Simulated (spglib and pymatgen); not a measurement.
Total pair distribution g(r) of the ideal crystal, all pairs weighted alike, broadened by a Gaussian of σ = 0.08 Å:

(r (Å), g(r)): (2.1, 0.00); (2.2, 0.01); (2.3, 0.28); (2.4, 1.76); (2.5, 2.97); (2.6, 2.32); (2.7, 2.34); (2.8, 2.03); (2.9, 1.76); (3.0, 2.67); (3.1, 1.18); (3.2, 0.42); (3.3, 0.74); (3.4, 0.38); (3.5, 0.10); (3.6, 0.34); (3.7, 0.53); (3.8, 0.39); (3.9, 0.95); (4.0, 1.31); (4.1, 1.13); (4.2, 1.17); (4.3, 0.58); (4.4, 0.25); (4.5, 0.56); (4.6, 1.05); (4.7, 1.72); (4.8, 1.87); (4.9, 1.32); (5.0, 1.13); (5.1, 1.34); (5.2, 1.10); (5.3, 0.52); (5.4, 0.70); (5.5, 1.14); (5.6, 1.22); (5.7, 0.61); (5.8, 0.71); (5.9, 1.00); (6.0, 1.08)

Question: Pick the candidate that matches the pair distribution.
A. HfCuGe, I4/mmm (No. 139), a = b = 3.7568 Å, c = 13.4306 Å, α = β = γ = 90.00°
B. HfVGe, P4/nmm, origin choice 1 (No. 129), a = b = 3.6805 Å, c = 7.2477 Å, α = β = γ = 90.00°
C. HfCuSi2, P4/nmm, origin choice 1 (No. 129), a = b = 3.6614 Å, c = 8.9635 Å, α = β = γ = 90.00°
D. Hf3(Cu2Ge)2, P-62m (No. 189), a = b = 6.3240 Å, c = 3.9798 Å, α = β = 90.00°, γ = 120.00°

Answer: D, Hf3(Cu2Ge)2, P-62m (No. 189), a = b = 6.3240 Å, c = 3.9798 Å, α = β = 90.00°, γ = 120.00°

Other candidates: HfCuGe, DFT-relaxed, Materials Project mp-1077453; HfCuSi2, DFT-relaxed, Materials Project mp-20401; HfVGe, DFT-relaxed, Materials Project mp-1018726.

Coordinates from mp-10379 of the Materials Project (computed, not measured). (spglib and pymatgen; tolerance 0.01 Å.)
